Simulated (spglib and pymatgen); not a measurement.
The cell below is in an arbitrary setting: basis, origin, orientation and order of atoms are not standard.

```cif
data_H3EuPd
_chemical_formula_sum 'Eu1 H3 Pd1'
_space_group_name_H-M_alt 'P 1'
_space_group_IT_number 1
_cell_length_a 3.79116
_cell_length_b 3.79116
_cell_length_c 5.36151
_cell_angle_alpha 90.000
_cell_angle_beta 45.000
_cell_angle_gamma 90.000
loop_
_space_group_symop_operation_xyz
  'x, y, z'
loop_
_atom_site_label
_atom_site_type_symbol
_atom_site_fract_x
_atom_site_fract_y
_atom_site_fract_z
_atom_site_occupancy
Eu1 Eu 0.45042 0.74205 0.62916 1
H1 H 0.95042 0.24205 0.12916 1
H2 H 0.45042 0.74205 0.12916 1
H3 H 0.95042 0.24205 0.62916 1
Pd1 Pd 0.45042 0.24205 0.12916 1
```

**Question.** Find the space group, the conventional cell and the occupied Wyckoff positions.

**Answer.** Cubic, point group m-3m, Pearson symbol cP5, cubic perovskite structure; the primitive cell holds 5 atoms. Sites, in one of the equivalent choices of origin:

Space group Pm-3m (No. 221); a = b = c = 3.7912 Å, α = β = γ = 90.00°

| atom | site | symmetry | x | y | z |
|---|---|---|---|---|---|
| Eu | 1b | m-3m | 0.5000 | 0.5000 | 0.5000 |
| H | 3d | 4/mm.m | 0.0000 | 0.0000 | 0.5000 |
| Pd | 1a | m-3m | 0.0000 | 0.0000 | 0.0000 |

Structure: Materials Project mp-644246, relaxed with DFT. (spglib and pymatgen; tolerance 0.01 Å.)
